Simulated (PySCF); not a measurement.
PySCF input (BP86/def2-SVP):

```python
from pyscf import gto, dft

mol = gto.M(
    atom='''
    C    -1.25217804    0.08561694   -0.04458645
    Si    0.46157010    0.01567277    0.01527222
    H    -1.72469201   -0.91091932   -0.03607898
    H     1.50208563   -1.09640226    0.07795189
    H     1.27369327    1.27420114    0.01183472
    ''',
    basis='def2-svp',
    charge=-1,
    spin=0,
    verbose=4,
)

mf = dft.RKS(mol, xc='bp86')
mf.grids.level = 3
mf.conv_tol = 1e-9
mf.max_cycle = 100
mf.max_memory = 1500
mf.kernel()
if not mf.converged:
    mf = mf.newton()
    mf.kernel(mf.make_rdm1())
mf.dip_moment()
```

Output:

```
PySCF version 2.14.0

[INPUT] verbose = 4
[INPUT] num. atoms = 5
[INPUT] num. electrons = 24
[INPUT] charge = -1
[INPUT] spin (= nelec alpha-beta = 2S) = 0
[INPUT] symmetry False subgroup None
[INPUT] Mole.unit = angstrom
[INPUT] Symbol           X                Y                Z      unit          X                Y                Z       unit  Magmom
[INPUT]  1 C     -1.252178040000   0.085616940000  -0.044586450000 AA   -2.366273554795   0.161792568223  -0.084256179367 Bohr   0.0
[INPUT]  2 Si     0.461570100000   0.015672770000   0.015272220000 AA    0.872241076288   0.029617242913   0.028860313114 Bohr   0.0
[INPUT]  3 H     -1.724692010000  -0.910919320000  -0.036078980000 AA   -3.259195548126  -1.721388036375  -0.068179391054 Bohr   0.0
[INPUT]  4 H      1.502085630000  -1.096402260000   0.077951890000 AA    2.838530456345  -2.071899993754   0.147307722992 Bohr   0.0
[INPUT]  5 H      1.273693270000   1.274201140000   0.011834720000 AA    2.406931447002   2.407891182209   0.022364379561 Bohr   0.0

nuclear repulsion = 44.4291258987794
number of shells = 23
number of NR pGTOs = 81
number of NR cGTOs = 47
basis = def2-svp
ecp = {}

******** <class 'pyscf.dft.rks.RKS'> ********
method = RKS
initial guess = minao
damping factor = 0
level_shift factor = 0
DIIS = <class 'pyscf.scf.diis.CDIIS'>
diis_start_cycle = 1
diis_space = 8
diis_damp = 0
SCF conv_tol = 1e-09
SCF conv_tol_grad = None
SCF max_cycles = 100
direct_scf = True
direct_scf_tol = 1e-13
XC library pyscf.dft.libxc version 7.1.2
    S. Lehtola, C. Steigemann, M. J. T. Oliveira, and M. A. L. Marques,  SoftwareX 7, 1–5 (2018)
XC functionals = bp86
    A. D. Becke,  Phys. Rev. A 38, 3098 (1988)
    J. P. Perdew,  Phys. Rev. B 33, 8822 (1986)
    J. P. Perdew,  Phys. Rev. B 34, 7406–7406 (1986)
radial grids:
    Treutler-Ahlrichs [JCP 102, 346 (1995); DOI:10.1063/1.469408] (M4) radial grids

becke partition: Becke, JCP 88, 2547 (1988); DOI:10.1063/1.454033
pruning grids: <function nwchem_prune>
grids dens level: 3
symmetrized grids: False
atomic radii adjust function: <function treutler_atomic_radii_adjust>
small_rho_cutoff = 0
Set gradient conv threshold to 3.16228e-05
Initial guess from minao.
tot grids = 62728
init E= -329.092266667556
  HOMO = -0.261202817019796  LUMO = -0.103447060973729  gap/eV = 4.29275
cycle= 1 E= -328.975152547775  delta_E= 0.117  |g|= 0.806  |ddm|= 2.23
  HOMO = 0.205129214607364  LUMO = 0.229941645219006  gap/eV = 0.67518
cycle= 2 E= -326.769553693734  delta_E= 2.21  |g|= 1.97  |ddm|= 14.1
  HOMO = 0.0578975335197129  LUMO = 0.18360019575169  gap/eV = 3.42054
cycle= 3 E= -329.168415961476  delta_E= -2.4  |g|= 0.242  |ddm|=   14
  HOMO = 0.0562933550060998  LUMO = 0.154300472963117  gap/eV = 2.66691
cycle= 4 E= -329.184041352388  delta_E= -0.0156  |g|= 0.198  |ddm|= 0.942
  HOMO = 0.0632596556635074  LUMO = 0.166406797054111  gap/eV = 2.80678
cycle= 5 E= -329.201418367778  delta_E= -0.0174  |g|= 0.0346  |ddm|= 0.386
  HOMO = 0.0603164060547599  LUMO = 0.163430667723752  gap/eV = 2.80588
cycle= 6 E= -329.201872736918  delta_E= -0.000454  |g|= 0.0112  |ddm|= 0.0687
  HOMO = 0.0594695909035607  LUMO = 0.163139473937761  gap/eV = 2.82100
cycle= 7 E= -329.201917829113  delta_E= -4.51e-05  |g|= 0.00218  |ddm|= 0.0144
  HOMO = 0.0593834082773057  LUMO = 0.163032032914839  gap/eV = 2.82042
cycle= 8 E= -329.201919553155  delta_E= -1.72e-06  |g|= 0.000636  |ddm|= 0.00339
  HOMO = 0.0593432580200126  LUMO = 0.163020315170909  gap/eV = 2.82120
cycle= 9 E= -329.201919705913  delta_E= -1.53e-07  |g|= 0.00011  |ddm|= 0.000803
  HOMO = 0.0593335495637461  LUMO = 0.163015248715139  gap/eV = 2.82132
cycle= 10 E= -329.20191971079  delta_E= -4.88e-09  |g|= 1.79e-05  |ddm|= 0.000292
  HOMO = 0.0593333093924437  LUMO = 0.163014646620617  gap/eV = 2.82131
cycle= 11 E= -329.201919710919  delta_E= -1.29e-10  |g|= 1.54e-06  |ddm|= 4.07e-05
  HOMO = 0.0593330688924461  LUMO = 0.16301446002863  gap/eV = 2.82131
Extra cycle  E= -329.20191971092  delta_E= -1.02e-12  |g|= 2.39e-06  |ddm|= 7.26e-06
converged SCF energy = -329.20191971092

WARN: System has nonzero charge -1; the dipole moment is origin-dependent.
Location of origin: [0. 0. 0.]

Dipole moment(X, Y, Z, Debye):  2.01800, -0.98670,  0.09276
```

The dipole moment of an ion depends on the origin.
